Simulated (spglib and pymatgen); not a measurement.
The cell below is in an arbitrary setting: basis, origin, orientation and order of atoms are not standard.

```cif
data_In2Li6
_chemical_formula_sum 'In2 Li6'
_space_group_name_H-M_alt 'P 1'
_space_group_IT_number 1
_cell_length_a 8.06732
_cell_length_b 6.58693
_cell_length_c 6.58694
_cell_angle_alpha 90.000
_cell_angle_beta 144.736
_cell_angle_gamma 65.905
loop_
_space_group_symop_operation_xyz
  'x, y, z'
loop_
_atom_site_label
_atom_site_type_symbol
_atom_site_fract_x
_atom_site_fract_y
_atom_site_fract_z
_atom_site_occupancy
In1 In 0.95002 0.37231 0.18846 1
In2 In 0.95002 0.87231 0.68846 1
Li1 Li 0.45002 0.87231 0.43846 1
Li2 Li 0.45002 0.87231 0.93846 1
Li3 Li 0.45002 0.37231 0.43846 1
Li4 Li 0.95002 0.87231 0.18846 1
Li5 Li 0.95002 0.37231 0.68846 1
Li6 Li 0.45002 0.37231 0.93846 1
```

Question: Determine the space group and list the independent atoms.

Answer: Cubic, point group m-3m, Pearson symbol cF16; the primitive cell holds 4 atoms. Sites, in one of the equivalent choices of origin:

Space group Fm-3m (No. 225); a = b = c = 6.587 Å, α = β = γ = 90.00°

```
atom  site  symmetry       x       y       z
----  ----  --------  ------  ------  ------
Li      8c      -43m  0.2500  0.2500  0.2500
Li      4b      m-3m  0.5000  0.5000  0.5000
In      4a      m-3m  0.0000  0.0000  0.0000
```

Coordinates from mp-867226 of the Materials Project (computed, not measured). Worked out with spglib and pymatgen to 0.01 Å.
